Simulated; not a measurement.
## SnSe in Pm-3m

Space group Pm-3m (No. 221); a = 3.667 Å, b = 3.667 Å, c = 3.667 Å, α = 90.00°, β = 90.00°, γ = 90.00°

```csv
atom,site,symmetry,x,y,z
Sn,1a,m-3m,0.0000,0.0000,0.0000
Se,1b,m-3m,0.5000,0.5000,0.5000
```

In a 2×2×2 supercell of the conventional cell, repeated periodically, the Se atom at (0.5000, 0.5000, 0.5000) of the first cell is replaced by Sc; no atom relaxes.

**Question.** Which space group has the crystal after this change?

**Answer.** Cubic, point group m-3m (order 48, from 48), Pearson symbol cP16. (No energy is implied.) Sites in one of the equivalent settings:

Space group Pm-3m (No. 221); a = b = c = 7.3349 Å, α = β = γ = 90.00°

| atom | site | symmetry | x | y | z |
|---|---|---|---|---|---|
| Sn | 8g | .3m | 0.2500 | 0.2500 | 0.2500 |
| Sc | 1a | m-3m | 0.0000 | 0.0000 | 0.0000 |
| Se | 3d | 4/mm.m | 0.0000 | 0.0000 | 0.5000 |
| Se | 3c | 4/mm.m | 0.0000 | 0.5000 | 0.5000 |
| Se | 1b | m-3m | 0.5000 | 0.5000 | 0.5000 |

Relaxed structure: r2SCAN, not spin-polarised, no dispersion term. This is a model phase: the elements were set into a structure type, and it need not exist. Analysis: spglib and pymatgen, 0.01 Å.
